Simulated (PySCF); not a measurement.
Gas-phase reaction: 2 SnH₃F → SnF₂ + 4 H + SnH₂

Computed with PySCF and rigid-rotor harmonic-oscillator thermochemistry at 1 bar. † marks an energy on the PBE0/def2-TZVP geometry and frequencies. MP2 and CCSD(T) freeze the core. Open shells (unrestricted): H (multiplicity 2); the rest are closed-shell singlets. Sn: scalar-relativistic def2 core potential, no spin-orbit coupling. SnH₃F, SnH₂: computed as isolated molecules; such fragments, hydroxides, amides, oligomers or adducts are transient or little studied in the gas. MP2 isn't extrapolated to the basis-set limit; its ΔH°(298 K) is 844.7 kJ in def2-SVP and 853.1 kJ in def2-TZVPP. CCSD(T) isn't extrapolated to the basis-set limit; its ΔH°(298 K) is 874.4 kJ in def2-SVP and 910.5 kJ in def2-TZVPP. The harmonic model lacks anharmonicity and excited electronic states, which grow with temperature; levels with a mode under 35 cm⁻¹ are left out.

| level | ΔE electronic, kJ | ΔH°(298 K), kJ | ΔS°(298 K), J/K | ΔG°(1200 K), kJ |
|---|---|---|---|---|
| BLYP/def2-TZVP† | 887 | 827 | 441 | 274 |
| CCSD(T)/def2-SVP† | 934 | 874 | 441 | 321 |
| MP2/def2-SVP† | 904 | 845 | 441 | 291 |
| PBE0/def2-SVP† | 925 | 865 | 441 | 312 |
| ωB97M-V/def2-TZVP† | 961 | 901 | 441 | 348 |
ΔH° is lowest at BLYP/def2-TZVP† and highest at ωB97M-V/def2-TZVP†. No reference value is set beside these.
